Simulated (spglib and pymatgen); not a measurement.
Film: CsTmCdTe3, Cmcm (No. 63), a = 4.5155 Å, b = 17.3746 Å, c = 11.8187 Å, α = β = γ = 90.00°.

Substrate: ZnO, P6₃mc (No. 186), a = b = 3.2373 Å, c = 5.2221 Å, α = β = 90.00°, γ = 120.00°; face (100).

How well do low-index faces of CsTmCdTe3 match ZnO (100)? Give a small common cell within about 3 % in length and 1 % in angle.

Several could match; the one computed here: lattice matching after Zur and McGill, cells up to 250 Å², about 3 % in length and 1 % in angle, strain as put on the film; geometry alone, chemistry at the interface ignored.

```csv
film face,film meshes,substrate meshes,area (Å²),side 1 (Å),side 2 (Å),angle (°),strain 1 (%),strain 2 (%)
(100),none,–,–,–,–,–,–,–
(010),none,–,–,–,–,–,–,–
(001),6,14,236.7,13.96,16.95,89.5,+3.1,-2.4
(110),none,–,–,–,–,–,–,–
```

ZnO: Coordinates from mp-2133 of the Materials Project (computed, not measured).

Coordinates from mp-12496 of the Materials Project (computed, not measured). Worked out with spglib and pymatgen to 0.01 Å.
